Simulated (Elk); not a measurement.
Elk run on GaP (R3m, 2 atoms in the cell): self-consistent single point.

Method of the run: PBE, all-electron FP-LAPW, Elk's shipped species files, APW+lo basis with extra local orbitals in Elk.

```xyz
2
Lattice="0.0000 2.7332 2.7332 2.7332 0.0000 2.7332 2.7332 2.7332 0.0000" Properties=species:S:1:pos:R:3 pbc="T T T"
Ga     0.0289     0.0289     0.0289
P      1.3666     1.3666     1.3666
```

Reference input (self-consistent single point, DFT, PBE, all-electron FP-LAPW, Elk's shipped species files, APW+lo basis with extra local orbitals): xctype = 20; rgkmax = 7.5; stype = 3; swidth = 0.000734986 Ha; ngridk = 4 4 4; tforce = true; gmaxvr = 18 1/bohr; lmaxapw = 10; lmaxo = 8; nxlo = 2; lorbcnd = true; lradstp = 2. This run's input differs from it in these lines:

```diff
@@ -45,2 +45,8 @@
 
+epspot
+  3.7e-16
+
+epsengy
+  3.7e-14
+
 avec
```

The program printed (abridged):

```
│ Self-consistent loop started │
│ Loop number : 1 │
 total energy                :     -2288.44313060
│ Loop number : 2 │
 total energy                :     -2288.46686650
RMS change in Kohn-Sham potential (target) :   0.3005285652     (  0.3700000000E-15)
Absolute change in total energy (target)   :   0.2373589670E-01 (  0.3700000000E-13)
│ Loop number : 3 │
 total energy                :     -2288.15358435
RMS change in Kohn-Sham potential (target) :   0.2771666080     (  0.3700000000E-15)
Absolute change in total energy (target)   :   0.3073481739     (  0.3700000000E-13)
│ Loop number : 4 │
   [... lines left out ...]
Absolute change in total energy (target)   :   0.2552496881E-08 (  0.3700000000E-13)
│ Loop number : 198 │
 total energy                :     -2286.27689262
RMS change in Kohn-Sham potential (target) :   0.1512717451E-08 (  0.3700000000E-15)
Absolute change in total energy (target)   :   0.4577941581E-08 (  0.3700000000E-13)
│ Loop number : 199 │
 total energy                :     -2286.27689260
RMS change in Kohn-Sham potential (target) :   0.1428882813E-08 (  0.3700000000E-15)
Absolute change in total energy (target)   :   0.1061653165E-07 (  0.3700000000E-13)
│ Loop number : 200 │
Reached self-consistent loops maximum

Energies :
 Fermi                       :     0.213203676880
 total energy                :     -2286.27689260

Density of states at Fermi energy :   0.1360562151E-06
 (states/Hartree/unit cell)

Estimated indirect band gap :   0.5531644967E-01
 from k-point      1 to k-point      3
Estimated direct band gap   :   0.6083048896E-01
   [... lines left out ...]
   atom    1                 :    12.66572390     (  0.1291552449E-02)
 total in muffin-tins        :    41.81531818
 total calculated charge     :    45.99572436
 total charge                :    46.00000000
 error                       :   0.4275643586E-02

│ Self-consistent loop stopped │

Forces :
 species :    1 (Ga)
  atom :    1
   Hellmann-Feynman          :     0.01116838    0.01116838    0.01116838
   IBS                       :    -0.01725111   -0.01725111   -0.01725111
   total force               :    -0.00608273   -0.00608273   -0.00608273
   total magnitude           :     0.01053560
 species :    2 (P)
  atom :    1
   Hellmann-Feynman          :     0.01619971    0.01619971    0.01619971
   IBS                       :    -0.01011697   -0.01011697   -0.01011697
   total force               :     0.00608273    0.00608273    0.00608273
   total magnitude           :     0.01053560
```

The run ended unconverged after 200 iterations. 

The starting cell has typed, rounded lattice constants, without a prior relaxation at this level. Its lattice was rescaled by up to half a per cent. One atom was moved a little off its site on purpose. Values depend on the basis (sphere radii, cutoffs, local orbitals), which need not be converged.

Cost on one core of a shared machine: roughly 9 min.
